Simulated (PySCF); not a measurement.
Gas-phase reaction: 4 NH₂ + i-Si₄H₁₀ ⇌ 3 H₃SiNH₂ + HSiNH₂

Computed with PySCF and rigid-rotor harmonic-oscillator thermochemistry at 1 bar. † marks an energy on the PBE0/def2-TZVP geometry and frequencies; other levels use their own. CCSD(T) freezes the core. 6-31G* has spherical d functions here. Open shells (unrestricted): NH₂ (multiplicity 2); the rest are closed-shell singlets. H₃SiNH₂, HSiNH₂: computed as isolated molecules; such fragments, hydroxides, amides, oligomers or adducts are transient or little studied in the gas. CCSD(T) isn't extrapolated to the basis-set limit. The harmonic model lacks anharmonicity and excited electronic states, which grow with temperature; levels with a mode under 35 cm⁻¹ are left out. Internal rotation in i-Si₄H₁₀, H₃SiNH₂, HSiNH₂ is treated as a harmonic vibration of one conformer, which makes the entropy rough.

ΔH° and ΔS° at 298 K: CCSD(T)/def2-SVP† -841 kJ, -149 J/K; HF/6-31G* -583 kJ, -148 J/K; PBE/def2-TZVP† -879 kJ, -149 J/K.

**Question.** With the heat capacities included, give log10 K (1 bar) at 600, 1000, 1400, 1600, 2500 K from CCSD(T)/def2-SVP†, HF/6-31G*, PBE/def2-TZVP†.

**Answer.** 
```csv
T (K),CCSD(T)/def2-SVP†,HF/6-31G*,PBE/def2-TZVP†
600,65.1,42.6,68.4
1000,35.5,22.0,37.5
1400,22.8,13.2,24.2
1600,18.8,10.4,20.1
2500,8.9,3.5,9.7
```
